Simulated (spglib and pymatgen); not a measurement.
Ho2Pb2O7 in Fd-3m

Space group Fd-3m, origin choice 1 (No. 227); a = b = c = 10.6291 Å, α = β = γ = 90.00°

```csv
atom,site,symmetry,x,y,z
Ho,16d,.-3m,0.6250,0.6250,0.6250
Pb,16c,.-3m,0.1250,0.1250,0.1250
O,48f,2.mm,0.0000,0.0000,0.2242
O,8b,-43m,0.5000,0.5000,0.5000
```

How many optical modes are there at Γ, of which symmetry, and which show in IR and Raman spectra?

Point group m-3m, 22 atoms in the primitive cell, 66 modes. Γ = A1g + Eg + 2T1g + 4T2g + 3A2u + 3Eu + 8T1u + 4T2u. Acoustic: T1u. IR active: 7T1u. Raman active: A1g + Eg + 4T2g. Silent: 2T1g + 3A2u + 3Eu + 4T2u. (Labels as in phonopy's character tables, standard setting.)

State what symmetry allows for the dielectric, piezoelectric and elastic tensors.


| Item | Value |
|---|---|
| Point group | m-3m |
| Centre of inversion | yes |
| Chiral (Sohncke) group | no |
| Spontaneous polarisation | forbidden |
| Dielectric tensor | 1 independent; non-zero ε11, ε22, ε33 |
| Piezoelectric tensor | all zero |
| Elastic tensor | 3 independent; non-zero C11, C12, C13, C22, C23, C33, C44, C55, C66 |

(Cartesian frame: a along x, b in the xy plane; Voigt indices.)

Structure: Materials Project mp-1178175, relaxed with DFT. By spglib and pymatgen, symprec 0.01 Å.
